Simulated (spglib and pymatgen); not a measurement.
Space group P4/mmm (No. 123); a = b = 3.9176 Å, c = 6.8286 Å, α = β = γ = 90.00°

```json
[
 {"atom": "Al", "site": "1c", "symmetry": "4/mmm", "x": "0.5000", "y": "0.5000", "z": "0.0000"},
 {"atom": "P", "site": "1b", "symmetry": "4/mmm", "x": "0.0000", "y": "0.0000", "z": "0.5000"},
 {"atom": "Pt", "site": "4i", "symmetry": "2mm.", "x": "0.0000", "y": "0.5000", "z": "0.2871"},
 {"atom": "Pt", "site": "1a", "symmetry": "4/mmm", "x": "0.0000", "y": "0.0000", "z": "0.0000"}
]
```

The cell is strained by +3 % along [010]; perpendicular directions and fractional coordinates are kept.

Q: Which space group has the crystal after this change?

A: Orthorhombic, point group mmm (order 8, from 16), Pearson symbol oP7. (No energy is implied.) Sites in one of the equivalent settings:

Space group Pmmm (No. 47); a = 3.918 Å, b = 4.035 Å, c = 6.829 Å, α = β = γ = 90.00°

| atom | site | symmetry | x | y | z |
|---|---|---|---|---|---|
| Al | 1f | mmm | 0.5000 | 0.5000 | 0.0000 |
| P | 1c | mmm | 0.0000 | 0.0000 | 0.5000 |
| Pt | 2r | mm2 | 0.0000 | 0.5000 | 0.2871 |
| Pt | 2s | mm2 | 0.5000 | 0.0000 | 0.2871 |
| Pt | 1a | mmm | 0.0000 | 0.0000 | 0.0000 |

Structure: Materials Project mp-1025271, relaxed with DFT. Analysis: spglib and pymatgen, 0.01 Å.
